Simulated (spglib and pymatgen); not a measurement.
Space group Pnma (No. 62); a = 8.0004 Å, b = 4.5379 Å, c = 9.4671 Å, α = β = γ = 90.00°

| atom | site | symmetry | x | y | z |
|---|---|---|---|---|---|
| La | 4c | .m. | 0.2378 | 0.2500 | 0.6312 |
| Te | 4c | .m. | 0.4622 | 0.2500 | 0.3315 |
| Cl | 4c | .m. | 0.1348 | 0.7500 | 0.4407 |

Decompose the zone-centre vibrations into irreducible representations and say which are IR or Raman active.

Point group mmm, 12 atoms in the primitive cell, 36 modes. Γ = 6Ag + 3B1g + 6B2g + 3B3g + 3Au + 6B1u + 3B2u + 6B3u. Acoustic: B1u + B2u + B3u. IR active: 5B1u + 2B2u + 5B3u. Raman active: 6Ag + 3B1g + 6B2g + 3B3g. Silent: 3Au. (Labels as in phonopy's character tables, standard setting.)

Coordinates from mp-1103189 of the Materials Project (computed, not measured). By spglib and pymatgen, symprec 0.01 Å.
